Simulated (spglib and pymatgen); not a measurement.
A powder of KTiBr$_{3}$ is hexagonal.

Simulated powder pattern, Cu Kα, λ = 1.54184 Å (kinematic, ideal powder, no thermal factors, no anomalous dispersion; the 18 strongest lines at most, above 1 %, up to 2θ = 90°):

| 2θ (°) | I/Imax (%) |
|---|---|
| 13.21 | 63 |
| 25.26 | 26 |
| 26.61 | 13 |
| 27.53 | 19 |
| 30.65 | 100 |
| 31.14 | 21 |
| 31.63 | 38 |
| 34.42 | 10 |
| 36.59 | 29 |
| 37.01 | 12 |
| 40.64 | 13 |
| 41.41 | 17 |
| 46.98 | 20 |
| 53.86 | 19 |
| 56.84 | 24 |
| 57.15 | 14 |
| 63.83 | 11 |
| 77.01 | 11 |

Question: Index the lines and give the lattice centring and cell parameters.

Answer: Centring P, a = 13.400 Å, b = 13.400 Å, c = 5.929 Å, α = 90.00°, β = 90.00°, γ = 120.00°. Lines: 13.21° (1 1 -2 0), 25.26° (1 2 -3 1)+(2 1 -3 1), 26.61° (2 2 -4 0), 27.53° (3 0 -3 1), 30.65° (2 2 -4 1), 31.14° (1 0 -1 2), 31.63° (3 1 -4 1)+(1 3 -4 1), 34.42° (4 0 -4 1), 36.59° (1 2 -3 2)+(2 1 -3 2), 37.01° (2 3 -5 1)+(3 2 -5 1), 40.64° (2 2 -4 2), 41.41° (1 3 -4 2)+(3 1 -4 2), 46.98° (6 0 -6 0), 53.86° (2 2 -4 3), 56.84° (6 0 -6 2), 57.15° (4 4 -8 1), 63.83° (4 4 -8 2), 77.01° (8 2 -10 1)+(2 8 -10 1). The structure behind the pattern has space group P6₃ (No. 173); the lines alone need not fix it.

The structure is the DFT-relaxed one (GGA, GGA+U or r2SCAN) of Materials Project entry mp-567718. By spglib and pymatgen, symprec 0.01 Å.
